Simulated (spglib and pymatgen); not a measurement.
```cif
data_Eu8I16
_chemical_formula_sum 'Eu8 I16'
_space_group_name_H-M_alt 'Pbca'
_space_group_IT_number 61
_space_group_name_Hall '-P 2ac 2ab'
_cell_length_a 7.89723
_cell_length_b 15.23625
_cell_length_c 8.22808
_cell_angle_alpha 90.000
_cell_angle_beta 90.000
_cell_angle_gamma 90.000
loop_
_space_group_symop_operation_xyz
  'x, y, z'
  '-x, -y, -z'
  '-x+1/2, -y, z+1/2'
  'x+1/2, y, -z+1/2'
  'x+1/2, -y+1/2, -z'
  '-x+1/2, y+1/2, z'
  '-x, y+1/2, -z+1/2'
  'x, -y+1/2, z+1/2'
loop_
_atom_site_label
_atom_site_type_symbol
_atom_site_symmetry_multiplicity
_atom_site_Wyckoff_symbol
_atom_site_fract_x
_atom_site_fract_y
_atom_site_fract_z
_atom_site_occupancy
Eu1 Eu 8 c 0.27645 0.39073 0.05171 1
I1 I 8 c 0.16218 0.29738 0.39378 1
I2 I 8 c 0.49392 0.03415 0.23132 1
```

**Question.** Do the factor-group analysis of the Γ-point phonons.

**Answer.** Point group mmm, 24 atoms in the primitive cell, 72 modes. Γ = 9Ag + 9B1g + 9B2g + 9B3g + 9Au + 9B1u + 9B2u + 9B3u. Acoustic: B1u + B2u + B3u. IR active: 8B1u + 8B2u + 8B3u. Raman active: 9Ag + 9B1g + 9B2g + 9B3g. Silent: 9Au. (Labels as in phonopy's character tables, standard setting.)

Structure: Materials Project mp-570799, relaxed with DFT. (spglib and pymatgen; tolerance 0.01 Å.)
